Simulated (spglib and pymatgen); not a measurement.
**TaSe$_{2}$ structure problem**

```cif
data_Se8Ta4
_chemical_formula_sum 'Ta4 Se8'
_space_group_name_H-M_alt 'P63mc'
_space_group_IT_number 186
_space_group_name_Hall 'P 6c -2c'
_cell_length_a 3.47660
_cell_length_b 3.47660
_cell_length_c 26.91732
_cell_angle_alpha 90.000
_cell_angle_beta 90.000
_cell_angle_gamma 120.000
loop_
_atom_site_label
_atom_site_type_symbol
_atom_site_symmetry_multiplicity
_atom_site_Wyckoff_symbol
_atom_site_fract_x
_atom_site_fract_y
_atom_site_fract_z
_atom_site_occupancy
Ta1 Ta 2 b 0.66667 0.33333 0.37328 1
Ta2 Ta 2 b 0.66667 0.33333 0.12207 1
Se1 Se 2 b 0.33333 0.66667 0.43519 1
Se2 Se 2 b 0.33333 0.66667 0.31143 1
Se3 Se 2 a 0.00000 0.00000 0.06020 1
Se4 Se 2 a 0.00000 0.00000 0.18382 1
```

Q: Which lines does a powder of this crystal give with Cu Kα radiation (λ = 1.54184 Å)?

A: Simulated powder pattern, Cu Kα, λ = 1.54184 Å (kinematic, ideal powder, no thermal factors, no anomalous dispersion; the 30 strongest lines at most, above 1 %, up to 2θ = 90°):

```json
[
 {"2θ (°)": "13.16", "I/Imax (%)": "100", "hkl": "(0004)"},
 {"2θ (°)": "29.67", "I/Imax (%)": "3.4", "hkl": "(1 0 -1 0)"},
 {"2θ (°)": "29.86", "I/Imax (%)": "17", "hkl": "(1 0 -1 1)"},
 {"2θ (°)": "30.42", "I/Imax (%)": "19", "hkl": "(1 0 -1 2)"},
 {"2θ (°)": "31.34", "I/Imax (%)": "21", "hkl": "(1 0 -1 3)"},
 {"2θ (°)": "32.58", "I/Imax (%)": "17", "hkl": "(1 0 -1 4)"},
 {"2θ (°)": "34.12", "I/Imax (%)": "31", "hkl": "(1 0 -1 5)"},
 {"2θ (°)": "35.92", "I/Imax (%)": "11", "hkl": "(1 0 -1 6)"},
 {"2θ (°)": "37.96", "I/Imax (%)": "39", "hkl": "(1 0 -1 7)"},
 {"2θ (°)": "40.19", "I/Imax (%)": "21", "hkl": "(1 0 -1 8)"},
 {"2θ (°)": "40.20", "I/Imax (%)": "6.2", "hkl": "(0 0 0 12)"},
 {"2θ (°)": "42.61", "I/Imax (%)": "26", "hkl": "(1 0 -1 9)"},
 {"2θ (°)": "45.18", "I/Imax (%)": "6.6", "hkl": "(1 0 -1 10)"},
 {"2θ (°)": "47.90", "I/Imax (%)": "14", "hkl": "(1 0 -1 11)"},
 {"2θ (°)": "50.75", "I/Imax (%)": "5.5", "hkl": "(1 0 -1 12)"},
 {"2θ (°)": "52.65", "I/Imax (%)": "32", "hkl": "(1 1 -2 0)"},
 {"2θ (°)": "53.73", "I/Imax (%)": "4.6", "hkl": "(1 0 -1 13)"},
 {"2θ (°)": "54.52", "I/Imax (%)": "18", "hkl": "(1 1 -2 4)"},
 {"2θ (°)": "54.55", "I/Imax (%)": "9.6", "hkl": "(0 0 0 16)"},
 {"2θ (°)": "62.56", "I/Imax (%)": "3.1", "hkl": "(2 0 -2 3)"},
 {"2θ (°)": "64.25", "I/Imax (%)": "5.1", "hkl": "(2 0 -2 5)"},
 {"2θ (°)": "66.73", "I/Imax (%)": "7.6", "hkl": "(2 0 -2 7)"},
 {"2θ (°)": "68.25", "I/Imax (%)": "4.4", "hkl": "(2 0 -2 8)"},
 {"2θ (°)": "68.26", "I/Imax (%)": "8.1", "hkl": "(1 1 -2 12)"},
 {"2θ (°)": "69.96", "I/Imax (%)": "6.1", "hkl": "(2 0 -2 9)"},
 {"2θ (°)": "73.92", "I/Imax (%)": "4.0", "hkl": "(2 0 -2 11)"},
 {"2θ (°)": "79.24", "I/Imax (%)": "20", "hkl": "(1 1 -2 16)"},
 {"2θ (°)": "87.64", "I/Imax (%)": "4.6", "hkl": "(2 1 -3 5)"},
 {"2θ (°)": "89.90", "I/Imax (%)": "7.3", "hkl": "(2 1 -3 7)"},
 {"2θ (°)": "89.94", "I/Imax (%)": "3.9", "hkl": "(1 0 -1 23)"}
]
```

Coordinates from mp-7926 of the Materials Project (computed, not measured). Worked out with spglib and pymatgen to 0.01 Å.
